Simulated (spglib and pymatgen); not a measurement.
```yaml
crystal:
  lattice:
    - [3.07110, 1.77310, 4.98150]
    - [-3.07110, 1.77310, 4.98150]
    - [0.00000, -3.54620, 4.98150]
  atoms:
    - { symbol: Ba, position: [0.74906, 0.74906, 0.74906] }
    - { symbol: Ba, position: [0.25094, 0.25094, 0.25094] }
    - { symbol: Nd, position: [0.00000, 0.00000, 0.00000] }
    - { symbol: Sb, position: [0.50000, 0.50000, 0.50000] }
    - { symbol: O, position: [0.27012, 0.69269, 0.77102] }
    - { symbol: O, position: [0.72988, 0.30731, 0.22898] }
    - { symbol: O, position: [0.77102, 0.27012, 0.69269] }
    - { symbol: O, position: [0.22898, 0.72988, 0.30731] }
    - { symbol: O, position: [0.69269, 0.77102, 0.27012] }
    - { symbol: O, position: [0.30731, 0.22898, 0.72988] }
```

Give the reciprocal lattice vectors (with 2π) and the volume of the Brillouin zone.

rows in 1/Å:
```
 1.0230   0.5906   0.4204
-1.0230   0.5906   0.4204
 0.0000  -1.1812   0.4204
```

Zone volume 1.524 Å⁻³.

Reduce the Γ-centred 10×10×10 Monkhorst–Pack mesh by symmetry and time reversal: how many points are left?

172 of 1000.

Which high-symmetry points and path would a band plot use?

This is not unique; one that fits is the path of Hinuma et al. (seekpath, lattice type hR1): Γ–T, T–H_2, H_0–L, L–Γ, Γ–S_0, S_2–F, F–Γ.

| point | k1 | k2 | k3 |
|---|---|---|---|
| Γ | 0.0000 | 0.0000 | 0.0000 |
| T | 0.5000 | 0.5000 | 0.5000 |
| H_2 | 0.7489 | 0.2511 | 0.5000 |
| H_0 | 0.5000 | -0.2511 | 0.2511 |
| L | 0.5000 | 0.0000 | 0.0000 |
| S_0 | 0.3756 | -0.3756 | 0.0000 |
| S_2 | 0.6244 | 0.0000 | 0.3756 |
| F | 0.5000 | 0.0000 | 0.5000 |

The structure is the DFT-relaxed one (GGA, GGA+U or r2SCAN) of Materials Project entry mp-6122. Analysis: spglib and pymatgen, 0.01 Å.
